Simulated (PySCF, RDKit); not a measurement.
Constitutional and geometric isomers with formula CH4Si. Isolated molecules, 0 K electronic values unless said otherwise. Strings in code marks are SMILES.

Quantity: electronic energy of isomers of CH4Si relative to `C=[SiH2]`, in kcal/mol. Force-field values (RDKit) are differences of steric energies, which aren't made for comparing isomers with other bonds.

Level 1: frozen-core MP2/6-31G* // B3LYP-D3(BJ)/def2-TZVP (PySCF)
Level 2: HF/3-21G // B3LYP-D3(BJ)/def2-TZVP (PySCF)
Level 3: HF/6-31G* // B3LYP-D3(BJ)/def2-TZVP (PySCF)
Level 4: MMFF94, relaxed from the DFT geometry (RDKit)

```csv
species,level 1,level 2,level 3,level 4
`C[SiH]`,2.20,-14.6,-5.72,9.17
```
